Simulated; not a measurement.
**ZnHOF (Pnma): the dielectric response by several routes**

How strongly does ZnHOF (Pnma) screen? Routes: perturbation theory, a sum over states and the RPA step of G0W0.

Program: an electronic-structure code. Level of theory: linear response on PBE, plane waves, PAW. Results are calculated unless marked as measured.

Report form: the programs' logs are mostly left out.

## (1) Starting point

The structure is orthorhombic, space group Pnma (No. 62). Conventional cell: a = 10.228 Å, b = 3.112 Å, c = 4.716 Å, α = 90.00°, β = 90.00°, γ = 90.00°. Nearest to Zn lie 3 O at 2.03 to 2.09 Å and 3 F at 2.10 to 2.14 Å. H has 1 O at 0.98 Å nearest. Nearest to O lie 1 H at 0.98 Å and 3 Zn at 2.03 to 2.09 Å. F has 1 H at 1.77 Å and 3 Zn at 2.10 to 2.14 Å nearest. Farther neighbours and most contacts between anions are not listed.

As a file:

```cif
data_structure
_symmetry_space_group_name_H-M 'P 1'
_symmetry_Int_Tables_number 1
_cell_length_a 10.2280
_cell_length_b 3.1125
_cell_length_c 4.7165
_cell_angle_alpha 90.000
_cell_angle_beta 90.000
_cell_angle_gamma 90.000
_cell_volume 150.15
loop_
_atom_site_label
_atom_site_type_symbol
_atom_site_fract_x
_atom_site_fract_y
_atom_site_fract_z
_atom_site_occupancy
Zn1 Zn 0.12822 0.75000 0.52491 1
Zn2 Zn 0.37178 0.25000 0.02491 1
Zn3 Zn 0.62822 0.75000 0.97509 1
Zn4 Zn 0.87178 0.25000 0.47509 1
H5 H 0.91412 0.75000 0.90377 1
H6 H 0.58588 0.25000 0.40377 1
H7 H 0.41412 0.75000 0.59623 1
H8 H 0.08588 0.25000 0.09623 1
O9 O 0.44185 0.75000 0.79516 1
O10 O 0.05815 0.25000 0.29516 1
O11 O 0.94185 0.75000 0.70484 1
O12 O 0.55815 0.25000 0.20484 1
F13 F 0.19357 0.25000 0.80195 1
F14 F 0.30643 0.75000 0.30195 1
F15 F 0.69357 0.25000 0.69805 1
F16 F 0.80643 0.75000 0.19805 1
```

Geometry: measured cell, ions relaxed with PBE. The runs that relaxed it are not among those shown.

## (2) Response to a homogeneous field

The response to a uniform field gives ε∞, a yardstick for the screening that GW builds on its mesh.

This step: dielectric response by perturbation theory, PBE, plane waves, PAW; PAW set soft_1.

input.yaml

```yaml
crystal:
  lattice:
    - [10.228, 0.0, 0.0]
    - [0.0, 3.1125, 0.0]
    - [0.0, 0.0, 4.7165]
  atoms:
    - { symbol: Zn, position: [0.1282184739, 0.75, 0.524912331] }
    - { symbol: Zn, position: [0.3717815261, 0.25, 0.024912331] }
    - { symbol: Zn, position: [0.6282184739, 0.75, 0.975087669] }
    - { symbol: Zn, position: [0.8717815261, 0.25, 0.475087669] }
    - { symbol: H, position: [0.9141167078, 0.75, 0.9037693427] }
    - { symbol: H, position: [0.5858832922, 0.25, 0.4037693427] }
    - { symbol: H, position: [0.4141167078, 0.75, 0.5962306573] }
    - { symbol: H, position: [0.0858832922, 0.25, 0.0962306573] }
    - { symbol: O, position: [0.4418459365, 0.75, 0.795157278] }
    - { symbol: O, position: [0.0581540635, 0.25, 0.295157278] }
    - { symbol: O, position: [0.9418459365, 0.75, 0.704842722] }
    - { symbol: O, position: [0.5581540635, 0.25, 0.204842722] }
    - { symbol: F, position: [0.1935687898, 0.25, 0.8019459431] }
    - { symbol: F, position: [0.3064312102, 0.75, 0.3019459431] }
    - { symbol: F, position: [0.6935687898, 0.25, 0.6980540569] }
    - { symbol: F, position: [0.8064312102, 0.75, 0.1980540569] }
kpoints:
  mp_grid: { grid: [2, 6, 4] }
hamiltonian:
  xc: pbe
  pseudopotentials: { kind: paw, paw: { folder: soft_1 } }
scf:
  occupations: { method: fixed }
dielectric: {}
```

Run with:

```sh
$ dft run input.yaml --threads 2 --pin off --max-ram 92160MiB --backend cuda --events-out ev --progress --plain --runs-dir out --devices 1 --max-vram 13GiB
```

The job ended after 29 s (1 × NVIDIA H100 80GB HBM3 (shared by 6 runs) with 2 threads of AMD EPYC 7R13 (Zen 3), shared host; peak memory 2.4 GiB).

This step gave:

| Quantity | Value |
| --- | --- |
| stated error of ε∞ | 0.008 |

One over ε∞ averages 0.34, above the quarter of exact exchange in PBE0, which should therefore fall short.

High-frequency dielectric tensor:

```
2.98 0.00 0.00
0.00 2.96 0.00
0.00 0.00 2.81
```

Born effective charge (e), principal values of the symmetric part by kind of site:

| atom | atoms with these values | low | middle | high | mean |
| --- | --- | --- | --- | --- | --- |
| Zn1 | 4 | 2.01 | 2.33 | 2.37 | 2.24 |
| H5 | 4 | 0.29 | 0.32 | 0.92 | 0.51 |
| O9 | 4 | -1.53 | -1.51 | -1.28 | -1.44 |
| F13 | 4 | -1.64 | -1.15 | -1.13 | -1.31 |

In full for O9:

```
-1.38  0.00 -0.14
 0.00 -1.51  0.00
-0.11  0.00 -1.43
```

## (3) Independent-particle spectrum

The independent-particle spectrum shows where the oscillator strength lies, before excitons and local fields.

This step: independent-particle optics on PBE, plane waves, PAW; PAW set soft_1.

Edit input.yaml of step 2 so:

```diff
@@ -23,3 +23,3 @@
 kpoints:
-  mp_grid: { grid: [2, 6, 4] }
+  mp_grid: { grid: [2, 8, 6] }
 hamiltonian:
@@ -29,2 +29,4 @@
   occupations: { method: fixed }
-dielectric: {}
+  n_extra_bands: 102
+output:
+  optics: { e_range: [0, 25], de: 0.1, sigma: 0.2 }
```

Elapsed: 34 s, on 1 × NVIDIA H100 80GB HBM3 (shared by 6 runs) with 2 threads; peak memory 3.6 GiB.

This step gave:

- ε∞ without local fields (xx, yy, zz): 3.048, 3.012, 2.945
- electrons in the f-sum (xx, yy, zz): 50.50, 50.22, 51.97
- bands in the explicit sum (the static value is completed to all bands): 154

The sum gives ε∞ = 3.05, 3.01 and 2.94 without local fields.

The ε₂ has structure finer than the step of the table below, so its rows give means over 0.5 eV, whole bins alone (the curve runs from 0 to 25 eV). Peaks (eV: height): xx 8.00: 2.00, 9.10: 2.30, 10.40: 2.10, 14.70: 2.77; yy 9.30: 2.86, 13.00: 2.59, 15.80: 2.29; zz 10.90: 2.91, 15.20: 3.52.

Independent particles, no local fields, Gaussian width 0.2 eV. The ε₂ by photon energy; means over each step:

| photon energy (eV) | xx | yy | zz |
| --- | --- | --- | --- |
| 2.0 | 0 | 0 | 0 |
| 2.5 | 2.7e-5 | 0.0101 | 1.2e-5 |
| 3.0 | 0.00614 | 0.162 | 0.00121 |
| 3.5 | 0.0669 | 0.268 | 0.0127 |
| 4.0 | 0.243 | 0.308 | 0.0426 |
| 4.5 | 0.765 | 0.344 | 0.0826 |
| 5.0 | 1.18 | 0.415 | 0.193 |
| 5.5 | 1.36 | 0.828 | 0.508 |
| 6.0 | 1.46 | 1.14 | 0.816 |
| 6.5 | 1.56 | 1.30 | 1.01 |
| 7.0 | 1.63 | 1.40 | 1.21 |
| 7.5 | 1.73 | 1.77 | 1.37 |
| 8.0 | 1.95 | 2.28 | 1.61 |
| 8.5 | 1.72 | 2.64 | 1.76 |
| 9.0 | 2.14 | 2.80 | 2.19 |
| 9.5 | 1.98 | 2.73 | 2.30 |
| 10.0 | 1.76 | 2.24 | 2.51 |
| 10.5 | 2.00 | 1.83 | 2.74 |
| 11.0 | 1.79 | 1.63 | 2.73 |
| 11.5 | 1.70 | 1.64 | 1.99 |
| 12.0 | 1.60 | 1.81 | 1.77 |
| 12.5 | 2.00 | 2.27 | 1.99 |
| 13.0 | 2.23 | 2.52 | 2.27 |
| 13.5 | 2.11 | 2.05 | 2.49 |
| 14.0 | 2.30 | 2.00 | 2.79 |
| 14.5 | 2.54 | 1.98 | 2.72 |
| 15.0 | 2.62 | 1.99 | 3.31 |
| 15.5 | 2.52 | 2.17 | 3.28 |
| 16.0 | 2.30 | 2.25 | 2.90 |
| 16.5 | 2.24 | 2.01 | 2.40 |
| 17.0 | 1.97 | 1.92 | 2.26 |
| 17.5 | 1.85 | 1.88 | 2.18 |
| 18.0 | 1.69 | 1.57 | 2.22 |
| 18.5 | 1.37 | 1.27 | 1.92 |
| 19.0 | 1.19 | 1.03 | 1.69 |
| 19.5 | 1.18 | 0.910 | 1.42 |
| 20.0 | 0.998 | 0.859 | 1.09 |
| 20.5 | 0.862 | 0.797 | 0.752 |
| 21.0 | 0.787 | 0.766 | 0.590 |
| 21.5 | 0.813 | 0.827 | 0.641 |
| 22.0 | 0.757 | 0.754 | 0.643 |
| 22.5 | 0.622 | 0.756 | 0.536 |
| 23.0 | 0.536 | 0.699 | 0.504 |
| 23.5 | 0.516 | 0.651 | 0.502 |
| 24.0 | 0.515 | 0.552 | 0.522 |
| 24.5 | 0.525 | 0.532 | 0.478 |

The loss function has structure finer than the step of the table below, so its rows give means over 1 eV, whole bins alone (the curve runs from 0 to 25 eV). Peaks (eV: height): xx 22.6: 1.34; yy 20.0: 1.04, 23.7: 1.11; zz 21.0: 1.73, 22.4: 1.64.

Independent particles, no local fields, Gaussian width 0.2 eV. Loss function against photon energy; means over each step:

| photon energy (eV) | xx | yy | zz |
| --- | --- | --- | --- |
| 2 | 0 | 1.0e-5 | 0 |
| 3 | 0.00115 | 0.0138 | 2.5e-4 |
| 4 | 0.0191 | 0.0277 | 0.00403 |
| 5 | 0.0757 | 0.0342 | 0.0163 |
| 6 | 0.111 | 0.0761 | 0.0536 |
| 7 | 0.135 | 0.0952 | 0.0807 |
| 8 | 0.170 | 0.131 | 0.104 |
| 9 | 0.193 | 0.198 | 0.133 |
| 10 | 0.225 | 0.300 | 0.169 |
| 11 | 0.257 | 0.288 | 0.252 |
| 12 | 0.228 | 0.235 | 0.242 |
| 13 | 0.254 | 0.300 | 0.215 |
| 14 | 0.269 | 0.360 | 0.240 |
| 15 | 0.313 | 0.363 | 0.249 |
| 16 | 0.398 | 0.401 | 0.349 |
| 17 | 0.491 | 0.491 | 0.439 |
| 18 | 0.603 | 0.642 | 0.458 |
| 19 | 0.806 | 0.948 | 0.577 |
| 20 | 0.985 | 1.01 | 0.812 |
| 21 | 1.10 | 0.935 | 1.54 |
| 22 | 1.17 | 0.941 | 1.50 |
| 23 | 1.22 | 0.998 | 1.45 |
| 24 | 0.973 | 1.03 | 1.20 |

## (4) RPA screening from the G0W0 run

G0W0 replaces the xc potential by the self-energy, built once from these orbitals. Only a window of levels is corrected, while the sums run over the empty bands that the input names. This step takes PAW set soft_1 files.

This step: G0W0 on PBE, plane waves, PAW; PAW set soft_1.

Edit input.yaml of step 3 so:

```diff
@@ -23,3 +23,3 @@
 kpoints:
-  mp_grid: { grid: [2, 8, 6] }
+  mp_grid: { grid: [2, 4, 4] }
 hamiltonian:
@@ -29,4 +29,7 @@
   occupations: { method: fixed }
-  n_extra_bands: 102
-output:
-  optics: { e_range: [0, 25], de: 0.1, sigma: 0.2 }
+gw:
+  n_empty_bands: 690
+  ecut_chi: 160.0
+  qp_bands: [v4, c4]
+  qp_kpoints: band_edges
+  screening: { model: contour_deformation }
```

Wall time 48 s (1 × NVIDIA H100 80GB HBM3 (shared by 6 runs) with 2 threads); peak memory 3.2 GiB; 70 s of CPU time.

Numbers from this step:

```
bands summed                                 : 742
RPA ε∞ on this mesh (eigenvalues)            : 2.708, 2.888, 2.944
plane waves in the screening matrix          : 699
G0W0 gap on the mesh                         : 5.310 eV
k of the valence top                         : 0, 0, 0
k of the conduction bottom                   : 0, 0, 0
starting gap on the mesh                     : 2.726 eV
least direct G0W0 gap on the computed points : 5.310 eV
```

The gap on the mesh goes from 2.73 eV to 5.31 eV, a correction of +2.58 eV. Between the two edge states, bare exchange in place of the xc potential would open the gap by 11.38 eV, and correlation takes back 8.80 eV.

Mean over the mesh in bins of 0.25 1/Å. The static inverse dielectric function, diagonal by length of q+G:

length of q+G (Å⁻¹), static inverse dielectric function, diagonal and a bar from the least value:
```
     0.32      0.373 
     0.55      0.398 #
     0.76      0.431 ###
     1.03      0.479 #####
     1.27      0.527 ########
     1.51      0.575 ##########
     1.75      0.621 ############
     2.00      0.669 ###############
     2.25      0.710 #################
     2.51      0.750 ###################
     2.76      0.785 ####################
     3.01      0.815 ######################
     3.25      0.839 #######################
     3.49      0.860 ########################
     3.75      0.879 #########################
     4.01      0.895 ##########################
     4.26      0.908 ###########################
     4.51      0.921 ###########################
     4.75      0.931 ############################
     5.01      0.940 ############################
     5.26      0.949 #############################
     5.50      0.956 #############################
     5.75      0.963 #############################
     6.00      0.969 ##############################
     6.25      0.973 ##############################
     6.43      0.976 ##############################
```

## (5) The values together

Times are wall times on 1 × NVIDIA H100 80GB HBM3 (shared by 6 runs) with 2 threads of AMD EPYC 7R13 (Zen 3), shared host, good to a factor of about two.

| method | mesh | ε∞, low | middle | high | mean | time |
| --- | --- | --- | --- | --- | --- | --- |
| perturbation theory (local fields and xc kernel) | 2×6×4 (response on 240 points) | 2.81 | 2.96 | 2.98 | 2.92 | 29 s |
| sum over states (no local fields) | 2×8×6 | 2.94 | 3.01 | 3.05 | 3.00 | 34 s |
| RPA with local fields, on the GW mesh | 2×4×4 | 2.71 | 2.89 | 2.94 | 2.85 | 48 s |

## (6) Results

| Quantity | Value |
| --- | --- |
| perturbation theory (local fields and xc kernel) | 2.81, 2.96, 2.98 |
| sum over states (no local fields) | 2.94, 3.01, 3.05 |
| RPA with local fields, on the GW mesh | 2.71, 2.89, 2.94 |

What this shows: Mean Born effective charge: Zn1 2.24, H5 0.51, O9 -1.44, F13 -1.31 e. The most distinct maxima of the ε₂ (xx) lie at 8.0, 9.1, 10.4 and 14.7 eV, the highest at 14.7 eV. The loss function (xx) has its highest peak at 22.6 eV. The sum without local fields gives 3.00 in the mean against 2.92 by perturbation theory; local fields lower ε∞ and the xc kernel gives part of it back, though the sum also carries the error of its own mesh. The RPA values on the 2×4×4 mesh average 0.98 times those of perturbation theory (means 2.85 and 2.92). Without the xc kernel RPA should lie a little lower, and the mean does, by little. PBE usually puts the gap too low, which tends to raise ε∞. Ions are clamped, so the lattice part of the static constant is not in these numbers.

[Paths, hosts, dates, memory and timing lines, banners, echoed tables and standing remarks are left out of the program output.]

[Logs are printed without paths, hosts, clocks, repeated set-up lines and the standing remarks that a program may print on its own settings, such as how far it seeks lower states.]

[Runs of the session that timed out or met a known fault of the program may be left out.]

[Cells called generated may have been cut or substituted from an entry of the Crystallography Open Database or the Materials Project.]

[Hosts, paths, dates, database ids (printed as entryN), source tags and the programs' standing remarks are cut or masked in the printed files.]
